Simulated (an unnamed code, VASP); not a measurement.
# SnGe2 in two plane-wave programs

One calculation is typed for both programs; each brings its own data sets. How far apart do they land? The cell is generated by rule, not measured, and may not be a known phase. The cell is taken from a series of runs on this material, whose earlier steps may have relaxed, scaled, displaced or heated it; both programs get it as it stands.

Main program and level: unnamed code; plane waves, with VASP 6.6.1 beside it; PBEsol.

The structure was built from a prototype and need not be the compound's stable phase.

## (1) Starting point

It takes space group Ibam (No. 72, orthorhombic). Conventional cell: a = 8.409 Å, b = 11.892 Å, c = 8.409 Å, α = 90.00°, β = 90.00°, γ = 90.00°. Nearest to Sn lie 4 Ge at 2.56 to 2.61 Å. Nearest to Ge lie 2 Sn at 2.56 to 2.61 Å. Ge has 2 Sn at 2.61 Å nearest. Farther neighbours are not listed.

## (2) the unnamed code: single point, PBEsol, pair 1

The unnamed code runs on its default PAW (the set named soft_2) files.

With cell and atoms fixed, the geometry can't cause a difference; cores, projectors, grids and the points listed under the comparison can.

input.yaml

```yaml
crystal:
  lattice:
    - [5.9457589544, 5.9457589544, 0.0]
    - [5.9457589544, 0.0, 5.9457589544]
    - [5.9457589544, 0.0, -5.9457589544]
  atoms:
    - { symbol: Sn, position: [0.0, 0.5108194965, 0.5] }
    - { symbol: Sn, position: [0.0, -0.0108194965, 1.0] }
    - { symbol: Sn, position: [0.5, 0.2391805035, 0.75] }
    - { symbol: Sn, position: [0.5, 0.7608194965, 0.25] }
    - { symbol: Ge, position: [0.2195534981, 0.1478331472, 0.890223251] }
    - { symbol: Ge, position: [0.2804465019, 0.6021668528, 0.359776749] }
    - { symbol: Ge, position: [0.75, 0.1630563981, 0.875] }
    - { symbol: Ge, position: [0.75, 0.5869436019, 0.375] }
    - { symbol: Ge, position: [0.2804465019, 0.6173866453, 0.859776749] }
    - { symbol: Ge, position: [0.2195534981, 0.1326133547, 0.390223251] }
    - { symbol: Ge, position: [0.75, 0.1630563981, 0.375] }
    - { symbol: Ge, position: [0.75, 0.5869436019, 0.875] }
kpoints:
  mp_grid: { grid: [6, 6, 6] }
hamiltonian:
  xc: pbesol
scf:
  occupations: { method: methfessel_paxton, width: 0.2 }
output:
  forces: true
  stress: true
  eigenvalues: true
```

The run is started by

```console
$ dft run input.yaml --threads 8 --pin off --max-ram 14336MiB --backend cpu --events-out ev --progress --plain --runs-dir out
```

Numbers of over 12 decimals in the logs are rounded to 6 here.

The log of the run:

```text
Engine: dft, aarch64-unknown-linux-gnu
Pseudopotentials: kind: paw
Pseudopotential: Sn, paw, valence charge 14, recommended cutoff 420 eV (normal), Sn.paw
Pseudopotential: Ge, paw, valence charge 14, recommended cutoff 420 eV (normal), Ge.paw
Functional definition: PBEsol
  exchange = pbesol_x
  correlation = pbesol_c
Crystal: 12 atoms, lattice volume = 420.390 Å³
Basis set: ecut = 420 eV, 8099 PW (Γ), exchange–correlation on 120×120×120 points (8 copies of the dense FFT grid, shifted against one another)
Bands: 101, of which v1, the nominal top of the filled ones, is band 84 counted from 1 (83 counted from 0)
Symmetry: 8 space group operations
Space group: Ibam (ITA 72), of the structure as read, at distance tolerance 7.5e-5 Å
k-points: 46 of 216
Non-local potential: Sn, projectors of the file, l = 0: 2, l = 1: 2, l = 2: 2, l = 3: 2
Non-local potential: Ge, projectors of the file, l = 0: 2, l = 1: 2, l = 2: 3, l = 3: 1
PAW form: soft (Blöchl's): semilocal exchange-correlation on the pseudo side does not see the compensation charge
PAW frozen core: Sn, regenerated for the run's functional, and the local potential with it (the file was generated under x = pbe(κ = 0.804, μ = 0.219515), c = pbe(β = 0.066725))
PAW frozen core: Ge, regenerated for the run's functional, and the local potential with it (the file was generated under x = pbe(κ = 0.804, μ = 0.219515), c = pbe(β = 0.066725))
PAW one-centre angular grid: Sn, 590 points (default); XC on 64 Gauss nodes
PAW one-centre angular grid: Ge, 590 points (default); XC on 64 Gauss nodes
Initial density: superposition of atomic densities (neutral atoms: chi_scale 0, normalization atom), corrected by the library's trained network
Initial wavefunctions: pseudopotential atomic-orbital guess
Functional: x = pbesol(κ = 0.804, μ = 0.123457), c = pbesol(β = 0.046)
SCF iter   1: F=—  HF=-57814.333441 eV  |F-HF|=—  |Δ(HF+E_count)|=         —  Δρ=2.08e-3  dr2=2.90e-2  ethr=1.77e-3  ⟨swp⟩=6.2  Hψ=16888  notcnv=0
preconditioner: auto → LDOS  [metal: Δε(μ)=0.012 eV  Ē_g=6.722 eV  σ=0.200 eV  W_gap=0.05  n_scr=88 (ndim 8)  ℏωp=12.5 eV  f_vac=0.073  D(μ)=9.12/eV (n_scr^D=58)  β→1.0]
SCF iter   2: F=—  HF=-57814.321690 eV  |F-HF|=—  |Δ(HF+E_count)|=   1.18e-2  S|Δr|=    0.00e0  Δρ=9.80e-4  dr2=5.66e-3  ethr=1.73e-5  ⟨swp⟩=3.0  Hψ=10963  notcnv=0
SCF iter   3: F=—  HF=-57814.320288 eV  |F-HF|=—  |Δ(HF+E_count)|=   1.40e-3  S|Δr|=    0.00e0  Δρ=4.77e-4  dr2=1.48e-3  ethr=3.37e-6  ⟨swp⟩=2.0  Hψ=8262  notcnv=0
SCF iter   4: F=—  HF=-57814.319829 eV  |F-HF|=—  |Δ(HF+E_count)|=   4.59e-4  S|Δr|=    0.00e0  Δρ=1.43e-4  dr2=1.44e-4  ethr=8.82e-7  ⟨swp⟩=3.0  Hψ=8872  notcnv=0
SCF iter   5: F=—  HF=-57814.319809 eV  |F-HF|=—  |Δ(HF+E_count)|=   1.91e-5  S|Δr|=    0.00e0  Δρ=4.50e-5  dr2=1.01e-5  ethr=8.59e-8  ⟨swp⟩=2.0  Hψ=6419  notcnv=0
SCF iter   6: F=—  HF=-57814.319884 eV  |F-HF|=—  |Δ(HF+E_count)|=   7.46e-5  S|Δr|=    0.00e0  Δρ=1.19e-5  dr2=6.47e-7  ethr=5.98e-9  ⟨swp⟩=2.0  Hψ=8264  notcnv=0
SCF iter   7: F=—  HF=-57814.319884 eV  |F-HF|=—  |Δ(HF+E_count)|=   8.15e-8  S|Δr|=    0.00e0  Δρ=5.61e-6  dr2=1.59e-7  ethr=5.95e-11  ⟨swp⟩=11.0  Hψ=22263  notcnv=0
SCF iter   8: F=-57814.319884 eV  HF=-57814.319884 eV  |F-HF|=3.02e-9  |Δ(HF+E_count)|=   8.66e-8  S|Δr|=    0.00e0  Δρ=1.35e-6  dr2=7.82e-9  ethr=5.95e-11  ⟨swp⟩=4.9  Hψ=13907  notcnv=0
SCF 1 converged in 8 iterations: F = -57814.319884 eV  dr2 = 7.82e-9
  greatest PAW one-centre occupation: 0.998 electrons in one spin orbital (limit 2), on the Ge atom at site 9 (counted from 0), in its partial waves of l = 2
SCF converged after 8 iterations
Stability not checked: this state was not tested for a lower state beside it, because cold or Methfessel-Paxton smearing, or corrected tetrahedra, fill the levels in a way that the test cannot read (fill_not_monotonic; see scf.lower_state_search)
Free energy (F): -57814.319884 eV
Harris-Foulkes:  -57814.319884 eV  (|F-HF|=3.02e-9)
Internal energy: -57814.313330 eV  (E = F + TS)
E sigma→0 (E₀):  -57814.318245 eV
Entropy (-TS):   -0.006554 eV (-0.546 meV/atom)
Fermi energy:    4.940868 eV
--- Per-component energies (eV) ---
  E_band       = -2240.947856
  E_kinetic    = 1616.528654
  E_local      = -27411.302456  (includes V_loc(G=0)·N_el)
  E_nonlocal   = 3212.005225
  E_hartree    = 12550.758821
  E_xc         = -2100.617461
  E_vxc        = -883.226570  (∫ρ·V_xc dr)
  E_paw        = -32067.115912  (= ΣΔE_a)
  E_vpaw       = -3876.483241  (= ΣTr[D̂ρ^β])
  E_aug_tail   = 0.002764  (compensation charges beyond the density's cutoff)
  E_ewald      = -13623.055813
  E_core_change = 8.482849  (= ΣΔE_core)
  E_smearing   = -0.006554  (= −TS)
  E_closure    = -0.000000  (closes the sum)
  Σ components = -57814.319884   (vs F -57814.319884, Δ=0.00e0)
--- Forces (eV/Å), atoms counted from 1 ---
  atom   1  Sn     0.32531699    -0.08409798     0.32531699
  atom   2  Sn    -0.32531699    -0.08409798    -0.32531699
  atom   3  Sn    -0.32531699     0.08409798    -0.32531699
  atom   4  Sn     0.32531699     0.08409798     0.32531699
  atom   5  Ge     0.18049204    -0.71512231     0.18049204
  atom   6  Ge    -0.18049204     0.71512231    -0.18049204
  atom   7  Ge     0.86999559     0.00000000     0.86999559
  atom   8  Ge    -0.86999559     0.00000000    -0.86999559
  atom   9  Ge     0.18049204     0.71512231     0.18049204
  atom  10  Ge    -0.18049204    -0.71512231    -0.18049204
  atom  11  Ge     0.86999559     0.00000000     0.86999559
  atom  12  Ge    -0.86999559     0.00000000    -0.86999559
  max |Σ_I F_I| component: 1.32e-16 eV/Å
--- Stress (GPa, compression-positive) ---
       -1.129332       0.000000       0.098507
        0.000000      -0.856312       0.000000
        0.098507       0.000000      -1.129332
  P = ⅓ Tr σ = -1.0383 GPa (-10.383 kbar)
--- Band table (eV; the first three rows and the last of 46) ---
  k-point 0: bands = [... 80 lower, 4.7832, 4.8458, 4.8999, 5.4852, 5.6215, 5.6364, 6.1896, 6.1913, ... 13 higher]
  k-point 1: bands = [... 80 lower, 4.7154, 4.7559, 5.0616, 5.2194, 5.2781, 5.6043, 5.8361, 6.2072, ... 13 higher]
  k-point 2: bands = [... 80 lower, 4.4241, 4.6242, 4.8567, 4.8954, 4.9829, 5.2226, 5.5732, 5.7520, ... 13 higher]
  k-point 45: bands = [... 80 lower, 3.9427, 4.1178, 4.3773, 4.3991, 5.2218, 5.5094, 5.5651, 5.6888, ... 13 higher]
```

Wall time 30 s (8 threads of Arm Neoverse N1, shared host); peak memory 2.8 GiB.

In the SCF lines HF is the Harris–Foulkes energy and dr2 the Hartree energy of the density residual, in eV; the loop may stop once dr2 is under the threshold and the program's other checks hold. Hψ counts applications of the Hamiltonian.

The run ends at a pressure of -1.04 GPa, with forces up to 1.2 eV/Å.

## (3) VASP: single point, PBEsol, pair 1

The same cell, functional, mesh and smearing now go to VASP, with its own data sets.

Lines of VASP's logs that name or quote its potential files are left out.

INCAR

```
SYSTEM = SnGe2
PREC = Accurate
ENCUT = 500
EDIFF = 1E-06
NELM = 120
ISMEAR = 1
SIGMA = 0.2
LREAL = .FALSE.
ALGO = Normal
GGA = PS
NBANDS = 104
LORBIT = 11
LWAVE = .FALSE.
LCHARG = .FALSE.
ISIF = 2
LASPH = .TRUE.
GGA_COMPAT = .FALSE.
KPAR = 2
```

POSCAR

```
SnGe2
1.0
    5.9457589544      5.9457589544      0.0000000000
    5.9457589544      0.0000000000      5.9457589544
    5.9457589544      0.0000000000     -5.9457589544
Sn Ge
4 8
Direct
    0.0000000000      0.5108194965      0.5000000000
    0.0000000000      0.9891805035      0.0000000000
    0.5000000000      0.2391805035      0.7500000000
    0.5000000000      0.7608194965      0.2500000000
    0.2195534981      0.1478331472      0.8902232510
    0.2804465019      0.6021668528      0.3597767490
    0.7500000000      0.1630563981      0.8750000000
    0.7500000000      0.5869436019      0.3750000000
    0.2804465019      0.6173866453      0.8597767490
    0.2195534981      0.1326133547      0.3902232510
    0.7500000000      0.1630563981      0.3750000000
    0.7500000000      0.5869436019      0.8750000000
```

KPOINTS

```
Automatic mesh
0
Gamma
6 6 6
0 0 0
```

The projector-augmented-wave data sets are Sn_d and Ge_d (PBE family, release 64).

The run is started by

```console
$ mpirun -np 2 vasp_std
```

The log of the run:

```text
[banner, memory and clock lines left out]
running    2 mpi-ranks, on    1 nodes
 distrk:  each k-point on    1 cores,    2 groups
 distr:  one band on    1 cores,    1 groups

 POSCAR found type information on POSCAR SnGe
 POSCAR found :  2 types and      12 ions
|                                                                             |
|               ----> ADVICE to this user running VASP <----                  |
|                                                                             |
|     You enforced a specific xc type in the INCAR file but a different       |
|     [... a line on the potential file left out ...]
|     I HOPE YOU KNOW WHAT YOU ARE DOING!                                     |
|                                                                             |

 LDA part: xc-table for (Slater+PW92), standard interpolation
 POSCAR, INCAR and KPOINTS ok, starting setup
 FFT: planning ... GRIDC
 FFT: planning ... GRID_SOFT
 FFT: planning ... GRID
 WAVECAR not read
 entering main loop
       N       E                     dE             d eps       ncg     rms          rms(c)
DAV:   1     0.218011081732E+04    0.21801E+04   -0.75491E+04 11904   0.333E+03
DAV:   2     0.485711462251E+03   -0.16944E+04   -0.16252E+04  9568   0.103E+03
DAV:   3     0.120457094806E+02   -0.47367E+03   -0.45949E+03  9944   0.283E+02
DAV:   4    -0.417889580030E+02   -0.53835E+02   -0.52262E+02 11000   0.105E+02
DAV:   5    -0.442124096292E+02   -0.24235E+01   -0.24014E+01 10528   0.241E+01    0.662E+00
DAV:   6    -0.439045421461E+02    0.30787E+00   -0.11625E+00 13320   0.487E+00    0.336E+00
DAV:   7    -0.437522981155E+02    0.15224E+00   -0.34986E-01 11232   0.265E+00    0.503E-01
DAV:   8    -0.437547627018E+02   -0.24646E-02   -0.59771E-02 13648   0.141E+00    0.234E-01
DAV:   9    -0.437548428413E+02   -0.80139E-04   -0.58427E-03 11320   0.423E-01    0.120E-01
DAV:  10    -0.437548709158E+02   -0.28075E-04   -0.64196E-04 13584   0.125E-01    0.366E-02
DAV:  11    -0.437548871471E+02   -0.16231E-04   -0.10149E-04 10536   0.705E-02    0.123E-02
DAV:  12    -0.437548913570E+02   -0.42099E-05   -0.17210E-05  9728   0.244E-02    0.583E-03
DAV:  13    -0.437548925326E+02   -0.11756E-05   -0.34326E-06  8192   0.991E-03    0.254E-03
DAV:  14    -0.437548923461E+02    0.18651E-06   -0.47517E-07  5888   0.437E-03
   1 F= -.43754892E+02 E0= -.43752723E+02  d E =-.650757E-02
```

Parts of OUTCAR (step 3):

```text
ion  position               nearest neighbor table
   1  0.000  0.511  0.500-   6 2.56   8 2.61  12 2.61  10 2.61
   2  0.000  0.989  0.000-   9 2.56   7 2.61  11 2.61   5 2.61
   3  0.500  0.239  0.750-   5 2.56   7 2.61  11 2.61   9 2.61
   4  0.500  0.761  0.250-  10 2.56   8 2.61  12 2.61   6 2.61
   5  0.220  0.148  0.890-   3 2.56   2 2.61
   6  0.280  0.602  0.360-   1 2.56   4 2.61
   7  0.750  0.163  0.875-   2 2.61   3 2.61
   8  0.750  0.587  0.375-   1 2.61   4 2.61
   9  0.280  0.617  0.860-   2 2.56   3 2.61
  10  0.220  0.133  0.390-   4 2.56   1 2.61
  11  0.750  0.163  0.375-   2 2.61   3 2.61
  12  0.750  0.587  0.875-   1 2.61   4 2.61

  LATTYP: Found a face centered cubic cell.
 ALAT       =    11.8915179088

 Subroutine GETGRP returns: Found  8 space group operations
 (whereof  2 operations were pure point group operations)

The static configuration has the point symmetry C_1h.
 The point group associated with its full space group is D_2h.

 Found     46 irreducible k-points:

   k-points           NKPTS =     46   k-points in BZ     NKDIM =     46   number of bands    NBANDS=    104

   dimension x,y,z NGX =    64 NGY =   64 NGZ =   64
   dimension x,y,z NGXF=   128 NGYF=  128 NGZF=  128

   ENCUT  =  500.0 eV  36.75 Ry    6.06 a.u.  15.33 15.33 15.33*2*pi/ulx,y,z

   NELECT =     168.0000    total number of electrons

 k-points in reciprocal lattice and weights: Automatic mesh
   0.00000000  0.00000000  0.00000000       0.005
   0.16666667  0.00000000  0.00000000       0.009
   0.16666667  0.16666667  0.16666667       0.019
   0.33333333  0.00000000  0.00000000       0.009
   0.33333333  0.33333333  0.33333333       0.019
   0.50000000  0.00000000  0.00000000       0.005
   0.50000000  0.50000000  0.50000000       0.009
   0.00000000  0.16666667  0.00000000       0.019
   0.00000000  0.00000000 -0.16666667       0.019
[...]
0.16666667  0.50000000  0.33333333       0.019
  -0.16666667 -0.33333333  0.50000000       0.019

 average (electrostatic) potential at core
       1-104.2292       2-104.2292       3-104.2292       4-104.2292       5 -76.5109
       6 -76.5109       7 -76.4669       8 -76.4669       9 -76.5109      10 -76.5109
      11 -76.4669      12 -76.4669

 E-fermi :   2.6790

 k-point     1 :       0.0000    0.0000    0.0000
  band No.  band energies     occupation
    ...
     79       0.9310      2.00000
     80       1.0108      2.00000
     81       2.5210      1.97479
     82       2.5834      1.71553
     83       2.6375      1.34266
     84       3.2227     -0.00082
     85       3.3591     -0.00002
     86       3.3734     -0.00001
     87       3.9300     -0.00000
     88       3.9311     -0.00000
    ...

 k-point     2 :       0.1667    0.0000    0.0000
  band No.  band energies     occupation
    ...
     78       1.0257      2.00000
     79       1.1565      2.00000
     80       1.2395      2.00000
     81       2.3672      2.04992
     82       2.3775      2.05462
     83       2.9079     -0.06870
     84       2.9275     -0.07082
     85       3.0636     -0.02034
     86       3.0661     -0.01957
     87       3.7619     -0.00000
    ...

 k-point     3 :       0.1667    0.1667    0.1667
  band No.  band energies     occupation
    ...
     78       1.0528      2.00000
     79       1.1195      2.00000
     80       1.2660      2.00000
     81       2.2583      2.01129
     82       2.4040      2.06530
     83       2.8889     -0.05905
     84       3.0185     -0.03730
     85       3.0772     -0.01646
     86       3.1228     -0.00740
     87       3.6648     -0.00000
    ...

  Total       -3.1809641     -2.4657702     -3.1809641      0.0000000      0.0000000      0.2502363
  in kB      -12.1232051     -9.3974772    -12.1232051      0.0000000      0.0000000      0.9536939
  external PRESSURE =     -11.2146292 kB  Pullay stress =       0.0000000 kB

  energy-cutoff  :      500.00
  volume of cell :      420.39
      direct lattice vectors                 reciprocal lattice vectors
     5.945758954  5.945758954  0.000000000     0.000000000  0.168187107  0.000000000
     5.945758954  0.000000000  5.945758954     0.084093554 -0.084093554  0.084093554
     5.945758954  0.000000000 -5.945758954     0.084093554 -0.084093554 -0.084093554

 POSITION                                       TOTAL-FORCE (eV/Angst)
 -----------------------------------------------------------------------------------
      6.01009      0.00000      0.06433         0.325155     -0.082338      0.325155
      5.88143      0.00000      5.88143        -0.325155     -0.082338     -0.325155
      8.85431      2.97288     -3.03721        -0.325155      0.082338     -0.325155
      8.98297      2.97288      3.03721         0.325155      0.082338      0.325155
      7.47745      1.30541     -4.41407         0.181857     -0.713702      0.181857
      7.38695      1.66747      1.44119        -0.181857      0.713702     -0.181857
     10.63135      4.45932     -4.23305         0.870146     -0.000000      0.870146
     10.17880      4.45932      1.26017        -0.870146      0.000000     -0.870146
     10.45032      1.66747     -1.44119         0.181857      0.713702      0.181857
      4.41407      1.30541     -1.53169        -0.181857     -0.713702     -0.181857
      7.65847      4.45932     -1.26017         0.870146      0.000000      0.870146
     13.15168      4.45932     -1.71271        -0.870146     -0.000000     -0.870146
 -----------------------------------------------------------------------------------
    total drift:                               -0.000000      0.000000      0.000000

  FREE ENERGIE OF THE ION-ELECTRON SYSTEM (eV)
  ---------------------------------------------------
  free  energy   TOTEN  =       -43.7548923461 eV

  energy  without entropy=      -43.7483847720  energy(sigma->0) =      -43.75272315

 total charge
# of ion       s       p       d       tot
------------------------------------------
    1        1.205   1.148  10.017  12.371
    2        1.205   1.148  10.017  12.371
    3        1.205   1.148  10.017  12.371
    4        1.205   1.148  10.017  12.371
    5        1.250   0.935   9.980  12.165
    6        1.250   0.935   9.980  12.165
    7        1.254   0.920   9.981  12.155
    8        1.254   0.920   9.981  12.155
    9        1.250   0.935   9.980  12.165
   10        1.250   0.935   9.980  12.165
   11        1.254   0.920   9.981  12.155
   12        1.254   0.920   9.981  12.155
--------------------------------------------------
tot         14.837  12.014 119.912 146.763

[... 3 further parts left out ...]
```

The run ends at a pressure of -1.12 GPa, with forces up to 1.2 eV/Å.

## (4) Side by side

Known differences besides the potentials themselves: the cutoff is 420 eV in the unnamed code and 500 eV in VASP; the unnamed code makes its cores anew for this functional, VASP keeps those of its PBE data sets. Total energies have different zeros and are not compared.

Both answers:

```csv
quantity,unnamed code,VASP,difference
pressure (GPa),-1.04,-1.12,+0.08
```

Forces on 8 of the 12 atoms, those with the largest forces and the largest differences (eV/Å; atoms numbered as in POSCAR):

```
atom         unnamed x, y, z            VASP x, y, z
 Ge5    0.180, -0.715, 0.180    0.182, -0.714, 0.182
 Ge6   -0.180, 0.715, -0.180   -0.182, 0.714, -0.182
 Ge7     0.870, 0.000, 0.870     0.870, 0.000, 0.870
 Ge8   -0.870, 0.000, -0.870   -0.870, 0.000, -0.870
 Ge9     0.180, 0.715, 0.180     0.182, 0.714, 0.182
Ge10  -0.180, -0.715, -0.180  -0.182, -0.714, -0.182
Ge11     0.870, 0.000, 0.870     0.870, 0.000, 0.870
Ge12   -0.870, 0.000, -0.870   -0.870, 0.000, -0.870
```

The forces differ by 1.0 meV/Å r.m.s., which is 0.2 % of the r.m.s. force of 0.506 eV/Å (both taken over all components).

(Part 1 of 2 ends here.)

[Lines on the potential files, build, host, timing and source positions are cut from VASP's logs without a mark.]

[Logs are printed without paths, hosts, clocks, repeated set-up lines and the standing remarks that a program may print on its own settings, such as how far it seeks lower states.]

[Hosts, paths, dates, database ids (printed as entryN), source tags and the programs' standing remarks are cut or masked in the printed files.]

[VASP runs that did not converge can be left out without a line of their own.]
